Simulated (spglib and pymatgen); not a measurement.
**Hf3ZnN in Cmcm**

Space group Cmcm (No. 63); a = 3.3054 Å, b = 11.2042 Å, c = 8.7435 Å, α = β = γ = 90.00°

| atom | site | symmetry | x | y | z |
|---|---|---|---|---|---|
| Hf | 8f | m.. | 0.0000 | 0.6284 | 0.0467 |
| Hf | 4c | m2m | 0.0000 | 0.0481 | 0.7500 |
| Zn | 4c | m2m | 0.0000 | 0.2538 | 0.2500 |
| N | 4a | 2/m.. | 0.0000 | 0.0000 | 0.0000 |

Expand the sites to the full conventional cell.

20 atoms, in fractional coordinates:

```tsv
atom	x	y	z
Hf	0.0000	0.3716	0.5467
Hf	0.0000	0.3716	0.9533
Hf	0.0000	0.6284	0.0467
Hf	0.0000	0.6284	0.4533
Hf	0.5000	0.1284	0.0467
Hf	0.5000	0.1284	0.4533
Hf	0.5000	0.8716	0.5467
Hf	0.5000	0.8716	0.9533
Hf	0.0000	0.0481	0.7500
Hf	0.0000	0.9519	0.2500
Hf	0.5000	0.4519	0.2500
Hf	0.5000	0.5481	0.7500
Zn	0.0000	0.2538	0.2500
Zn	0.0000	0.7462	0.7500
Zn	0.5000	0.2462	0.7500
Zn	0.5000	0.7538	0.2500
N	0.0000	0.0000	0.0000
N	0.0000	0.0000	0.5000
N	0.5000	0.5000	0.0000
N	0.5000	0.5000	0.5000
```

The structure is the DFT-relaxed one (GGA, GGA+U or r2SCAN) of Materials Project entry mp-1014252. Worked out with spglib and pymatgen to 0.01 Å.
